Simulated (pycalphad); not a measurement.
All values are pycalphad results on the COST 507 light-alloy database (1999) (1 atm), not direct measurements. The data set is of 1999 and partly superseded. Phase fractions are per mole of atoms.

Problem. Compare equilibrium and Scheil-Gulliver solidification of Mn-81.4Ti (wt.%).

Solution. Both start at the liquidus, 1450 °C. In full equilibrium the last liquid goes at 1306 °C (range 144 K), and at 1277 °C the alloy holds BCC_A2. With no diffusion in the solid (Scheil-Gulliver, steps of 4 K) the liquid lasts to an invariant point at 1182 °C (range 268 K), where the last 0.11 of it freezes; the solid then holds BCC_A2 0.96, BETA_TIMN 0.04.

```json
[
 {"last step ahead of the change, T (°C)": "1450", "liquid left there": "1.00", "liquid composition there (wt.%)": "81.4 Ti", "solids forming below it": "BCC_A2"},
 {"last step ahead of the change, T (°C)": "1182", "liquid left there": "0.11", "liquid composition there (wt.%)": "58.7 Ti", "solids forming below it": "BCC_A2 + BETA_TIMN"}
]
```
Solids once formed stay as they are in this model, so peritectic reactions do not proceed; the changes are located to one step.

BCC_A2 is bcc.
